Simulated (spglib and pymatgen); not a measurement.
Space group P6₃/mmc (No. 194); a = 7.348 Å, b = 7.348 Å, c = 5.650 Å, α = 90.00°, β = 90.00°, γ = 120.00°

```tsv
atom	site	symmetry	x	y	z
Ba	2c	-6m2	0.3333	0.6667	0.2500
Sn	6h	mm2	0.2732	0.1366	0.2500
```

Question: Do the factor-group analysis of the Γ-point phonons.

Answer: Point group 6/mmm, 8 atoms in the primitive cell, 24 modes. Γ = A1g + A2g + 2B1g + E1g + 3E2g + 2A2u + B1u + B2u + 3E1u + E2u. Acoustic: A2u + E1u. IR active: A2u + 2E1u. Raman active: A1g + E1g + 3E2g. Silent: A2g + 2B1g + B1u + B2u + E2u. (Labels as in phonopy's character tables, standard setting.)

Coordinates from mp-7759 of the Materials Project (computed, not measured). Analysis: spglib and pymatgen, 0.01 Å.
